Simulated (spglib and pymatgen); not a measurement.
FeB in I4₁/amd

Space group I4₁/amd, origin choice 1 (No. 141); a = b = 2.918 Å, c = 15.334 Å, α = β = γ = 90.00°

| atom | site | symmetry | x | y | z |
|---|---|---|---|---|---|
| Fe | 8e | 2mm. | 0.0000 | 0.0000 | 0.1985 |
| B | 8e | 2mm. | 0.0000 | 0.0000 | 0.3424 |

Task: Decompose the zone-centre vibrations into irreducible representations and say which are IR or Raman active.

Result: Point group 4/mmm, 8 atoms in the primitive cell, 24 modes. Γ = 2A1g + 2B1g + 4Eg + 2A2u + 2B2u + 4Eu. Acoustic: A2u + Eu. IR active: A2u + 3Eu. Raman active: 2A1g + 2B1g + 4Eg. Silent: 2B2u. (Labels as in phonopy's character tables, standard setting.)…

Structure: Materials Project mp-1080525, relaxed with DFT. (spglib and pymatgen; tolerance 0.01 Å.)
